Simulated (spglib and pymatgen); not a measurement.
**MgCrO₄: a form to analyse**

MgCrO4: orthorhombic, a = 5.4864 Å, b = 8.3281 Å, c = 6.3368 Å, α = 90.00°, β = 90.00°, γ = 90.00°.

### Question
Compute d for (2 -1 2) and (1 2 -1) and their interplanar angle.

### Answer
d(2 -1 2) = 2.012 Å, d(1 2 -1) = 2.939 Å, angle between normals 94.1°; both lie in the zone [-3 4 5].

### Question
Give the spacings of the planes (210) and (021) and the angle between them.

### Answer
d(210) = 2.605 Å, d(021) = 3.480 Å, angle between normals 74.8°; both lie in the zone [1 -2 4].

### Question
Give the spacings of the planes (132) and (111) and the angle between them.

### Answer
d(132) = 1.951 Å, d(111) = 3.713 Å, angle between normals 23.8°; both lie in the zone [1 1 -2].

Structure: Materials Project mp-19120, relaxed with DFT. By spglib and pymatgen, symprec 0.01 Å.
